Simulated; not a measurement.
Input (B3LYP/STO-3G):

Input for the program:
```yaml
crystal:
  periodic: [false, false, false]
  atoms:
    - {symbol: B, position_ang: [-0.00000000, -0.00000000, -0.81583074]}
    - {symbol: N, position_ang: [0.00000000, 0.00000000, 0.38359459]}
    - {symbol: H, position_ang: [0.00000000, 0.00000000, 1.39399155]}
basis:
  gaussian:
    orbitals: STO-3G
hamiltonian:
  xc: {name: B3LYP}
total_charge: 1
output: {forces: true}
```

Q: What final total energy does it give?

A: -78.67436 Eh.
